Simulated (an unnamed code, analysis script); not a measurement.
**VS2: exchange from constrained states**

How well does a Heisenberg term describe VS2? One moment is turned under a constraint.

Calculated with the unnamed code; LDA with U = 3.2 eV on V d, PAW set soft_2 (files made for PBE).

This is a report of a sequence of runs, with most program output left out.

## (1) Starting point

The structure is triclinic, space group P-1 (No. 2). Conventional cell: a = 3.265 Å, b = 3.265 Å, c = 11.259 Å, α = 83.40°, β = 88.10°, γ = 60.00°. V has 6 S at 2.36 Å nearest. Nearest to S lie 3 V at 2.36 Å. Farther neighbours and most contacts between anions are not listed.

As a file:

```cif
data_structure
_symmetry_space_group_name_H-M 'P 1'
_symmetry_Int_Tables_number 1
_cell_length_a 3.2645
_cell_length_b 6.5291
_cell_length_c 11.2592
_cell_angle_alpha 83.402
_cell_angle_beta 88.102
_cell_angle_gamma 60.000
_cell_volume 206.37
loop_
_atom_site_label
_atom_site_type_symbol
_atom_site_fract_x
_atom_site_fract_y
_atom_site_fract_z
_atom_site_occupancy
V1 V 0.50000 0.00000 0.50000 1
V2 V 0.50000 0.50000 0.50000 1
S3 S 0.84760 0.13783 0.62743 1
S4 S 0.84760 0.63783 0.62743 1
S5 S 0.15240 0.36217 0.37257 1
S6 S 0.15240 0.86217 0.37257 1
```

The cell comes from the Materials Project, a database of computed structures, and the real compound, where it exists, may take another one.

The cell of this run holds 6 atoms, 2 of them with a starting moment; values «a cell» refer to the cell of the run in question.

## (2) Starting state

First a free collinear run, to see which state the typed moments lead to.

input.yaml

```yaml
crystal:
  lattice:
    - [3.2645132234, 0.0, 0.0]
    - [3.2645083728, 5.6543492318, 0.0]
    - [0.3728303126, 1.2786148785, 11.1801483656]
  atoms:
    - { symbol: V, position: [0.5, 0.0, 0.5], spin: 2.0 }
    - { symbol: V, position: [0.5, 0.5, 0.5], spin: -2.0 }
    - { symbol: S, position: [0.84759941, 0.1378266, 0.62743471] }
    - { symbol: S, position: [0.84759941, 0.6378266, 0.62743471] }
    - { symbol: S, position: [0.15240059, 0.3621734, 0.37256529] }
    - { symbol: S, position: [0.15240059, 0.8621734, 0.37256529] }
magnetization:
  spin_polarized: true
kpoints:
  mp_grid: { grid: [5, 3, 2] }
hamiltonian:
  xc: lda
  hubbard: { sites: [{ species: V, l: d, u_eff: 3.2 }] }
scf:
  occupations: { method: fermi_dirac, width: 0.05 }
  max_iter: 120
  convergence: { dr2_threshold: 1.0e-08 }
output:
  write_density: true
  write_potential: true
  elf: true
  volumetric_format: npy
```

Command:

```
$ dft run input.yaml --threads 4 --pin off --max-ram 8192MiB --backend cpu --events-out ev --progress --plain --runs-dir out
```

It took 41 s on 4 threads of Intel Xeon 6975P-C (Granite Rapids), shared host; peak memory 0.98 GiB; 2.3 min of CPU time.

Spin moment in the atom's sphere by atom:

```csv
atom,spin moment in the atom's sphere (μB)
V1,1.14
V2,-1.26
S3,-0.02
S4,0.03
S5,0.03
S6,-0.02
```

Tables count atoms from 1; parts of the log count from 0.

The run ends in an opposed order with unequal moments, with a net moment of -0.118 μB a cell. Only this order was typed.

Spin density in the cb plane at fractional x = 0.152, with atoms of S within 0.2 Å of it.

Ten even steps from '_' (-0.087 e/Å³) to '@' (0.076 e/Å³), each cell a mean:
```
++++++++++++++++++++++++====++++****++++==++++++++++++++++++++++
++++++++++++++++++++==++======++++++++++++++++++++++++++++++++++
++++++++++++++++++====++++====++++++++++++++++++++++++++++++++++
++++++++++++++++++++++++++++======++++++++++++++++++++++++++++++
++++++++++++++++++++++++++++==----====++++++++++++++++++++++++++
++++++++++++++++++++++++++==--::..::====++++++++++++++++++++++++
++++++++++++++++++++++++==--..__..::==++++++++++++++++++++++++++
++++++++++++++++++++++++++==..__::====++++++++++++++++++++++++++
++++++++++++++++++++++++++++==------==++++++++++++++++++++++++++
++++++++++++++++++++++++****++========++++++++++++++++++++++++++
++++++++++++++++++++++++++**++++======++++++++++++++++++++++++++
++++++++++++++++++++**++++++++++++++++++++++++++++++++++++++++++
++++++++++++++++++++++++++++++++++++++++++++++++++++++++++++++++
++++++++++++++++++++++++++++********++++++++++++++++++++++++++++
++++++++++++++++++++++++++**##%%%%##**++++++++++++++++++++++++++
++++++++++++++++++++++++++**%%@@@@##**++++==++++++++++++++++++++
++++++++++++++++++++++++++**##@@##**++++====++++++++++++++++++++
++++++++++++++++++++++++++++**####**++++====++++++++++++++++++++
```
Columns run along c (11.3 Å), rows up along b (6.5 Å). Atoms in or near the plane, at fractional coordinates: S at (0.37, 0.36), S at (0.37, 0.86).

Valence density in the cb plane at fractional x = 0.152, with atoms of S within 0.2 Å of it. It is the smooth field of the valence electrons, not physical close to the nuclei.

Ten even steps from '_' (0.0 e/Å³) to '@' (1.1 e/Å³), each cell a mean:
```
________________..--##@@@@%%==::....::----::..__________________
________________..++@@##**@@**--............____________________
________________..==@@**--@@##--..______________________________
__________________--##@@@@@@**--....____________________________
__________________..--++##**==::..........______________________
____________________..::----::::::::::--::....__________________
______________________......::::----==++++--::__________________
____________________....::::::::----++****++::..________________
__________________..--======--::::--==++++==::..________________
________________..--##%%@@%%==::....::----::..__________________
________________..++@@##**@@**--............____________________
________________..++@@**--@@##--..______________________________
__________________--##@@@@@@**--....____________________________
__________________..--++##**==::..........______________________
____________________..::----::::::::::--::::..__________________
______________________......::::----==++++--::__________________
____________________....::::::::----++****++::..________________
__________________..--======::::::--==++++==::..________________
```
Columns run along c (11.3 Å), rows up along b (6.5 Å). Atoms in or near the plane, at fractional coordinates: S at (0.37, 0.36), S at (0.37, 0.86).

ELF in the cb plane at fractional x = 0.152, with atoms of S within 0.2 Å of it. It is the smooth field of the valence electrons, not physical close to the nuclei.

Ten even steps from '0' (0.00) to '9' (0.93), each cell a mean:
```
00000146899888741246776531000000
00000247999426862123333210000000
00000147999305863100000000000000
00000025899757862110000000000000
00000002478888742122221000000000
00000000024566311256654210000000
00000000001122111268887531000000
00000001234443111279998752000000
00000024678887411268888752100000
00000146899878731246776531000000
00000247999426862123333210000000
00000147999305863100000000000000
00000025899767862100000000000000
00000002478888742123221000000000
00000000024566311256654210000000
00000000001222111268887531000000
00000001233443111268998752000000
00000024678887411268888753100000
```
Columns run along c (11.3 Å), rows up along b (6.5 Å). Atoms in or near the plane, at fractional coordinates: S at (0.37, 0.36), S at (0.37, 0.86).

## (3) The same state on a denser mesh

Levels at the Fermi energy are partly filled, so moments and energy differences can hang on the k-mesh, and the state is solved again on a denser one.

input.yaml, the sections that differ from step 2:

```yaml
crystal:
  lattice:
    - [3.2645132234, 0.0, 0.0]
    - [3.2645083728, 5.6543492318, 0.0]
    - [0.3728303126, 1.2786148785, 11.1801483656]
  atoms:
    - { symbol: V, position: [0.5, 0.0, 0.5], spin: 1.14 }
    - { symbol: V, position: [0.5, 0.5, 0.5], spin: -1.26 }
    - { symbol: S, position: [0.84759941, 0.1378266, 0.62743471] }
    - { symbol: S, position: [0.84759941, 0.6378266, 0.62743471] }
    - { symbol: S, position: [0.15240059, 0.3621734, 0.37256529] }
    - { symbol: S, position: [0.15240059, 0.8621734, 0.37256529] }
kpoints:
  mp_grid: { grid: [14, 7, 4] }
basis:
  ecutwfc: 420.0
checkpoint:
  read: start
  write: ck
  compress: false
  write_wavefunctions: false
  write_every: 100000
# magnetization, hamiltonian, scf: as in step 2
# output: removed
```

Run time: 4.7 min. Hardware: 4 threads; peak memory 5.4 GiB.

Spin moment in the atom's sphere by atom:

```
atom  spin moment in the atom's sphere (μB)
  V1                                   1.24
  V2                                  -1.24
  S3                                  -0.04
  S4                                   0.04
  S5                                   0.04
  S6                                  -0.04
```

The run ends antiferromagnetic, with a net moment of 0 μB a cell, against -0.118 μB on the first mesh.

## (4) The batch

A canted state is in general not stationary, so a lock holds the direction of each moment by a field that the run finds for itself, with a floor under its size so that it cannot collapse. One batch solves all states on one mesh, so that their energies can be subtracted.

The input counts atoms from 0. Atom 1 (V) is the turned one, and with it all its lattice images.

The runs on spinors take the mesh 13×7×4.

input.yaml

```yaml
crystal:
  lattice:
    - [3.2645132234, 0.0, 0.0]
    - [3.2645083728, 5.6543492318, 0.0]
    - [0.3728303126, 1.2786148785, 11.1801483656]
  atoms:
    - { symbol: V, position: [0.5, 0.0, 0.5], spin: 1.24, spin_axis: [0.0, 0.0, 1.0] }
    - { symbol: V, position: [0.5, 0.5, 0.5], spin: 1.24, spin_axis: [0.0, 0.0, -1.0] }
    - { symbol: S, position: [0.84759941, 0.1378266, 0.62743471] }
    - { symbol: S, position: [0.84759941, 0.6378266, 0.62743471] }
    - { symbol: S, position: [0.15240059, 0.3621734, 0.37256529] }
    - { symbol: S, position: [0.15240059, 0.8621734, 0.37256529] }
kpoints:
  mp_grid: { grid: [13, 7, 4] }
hamiltonian:
  xc: lda
  hubbard: { sites: [{ species: V, l: d, u_eff: 3.2 }] }
scf:
  occupations: { method: fermi_dirac, width: 0.05 }
  max_iter: 120
  convergence: { dr2_threshold: 1.0e-08 }
basis:
  ecutwfc: 420.0
magnetization:
  noncollinear: true
magnetic_configurations:
  lock: { kind: ray, floor_fraction: 0.5 }
  seed: rotate
  angular_fan: { site: 1, rotation_axis: [0, 1, 0], angles_deg: [0, 30, 90, 180] }
checkpoint:
  read: start
```

The job ended after 20 min (4 threads; peak memory 3.9 GiB; 77 min of CPU time).

The batch gives an energy and a set of moments for each member that converges.

## (5) Reading the batch

All numbers here come from the batch. Energies are free energies plus the run's first-order correction to the targets, less the reference.

```csv
angle (°),energy (meV a cell),turned moment (μB)
0,0.00,1.245
30,1.16,1.242
90,3.11,1.220
180,-36.00,1.215
```

## (6) Summary of results

* energy at 180°: -36.0 meV a cell
* turned moment: 1.24 μB at 0°, 1.22 μB at 180°

**Reading.** Turning by 180° lowers the energy by 36.0 meV, so the antiferromagnetic reference is not the lowest state. The turned moment keeps its size within 2.4 %. A bilinear and a biquadratic term do not describe the curve, so no constants are given. Spin–orbit coupling is switched off, and couplings of the turned atom to its own lattice images don't enter, since these turn with it. The state has partly filled levels, and there a U can create or enlarge moments. Energies are free energies at a smearing of 0.05 eV, and with partly filled levels differences shift, at times strongly, as the smearing goes to zero.

[Logs and program files are shortened in this print: banners, set-up blocks, solver, clock and traceback lines can be left out without a mark of their own.]

[Logs are printed without paths, hosts, clocks, repeated set-up lines and the standing remarks that a program may print on its own settings, such as how far it seeks lower states.]

[Hosts, paths, dates, database ids (printed as entryN), source tags and the programs' standing remarks are cut or masked in the printed files.]
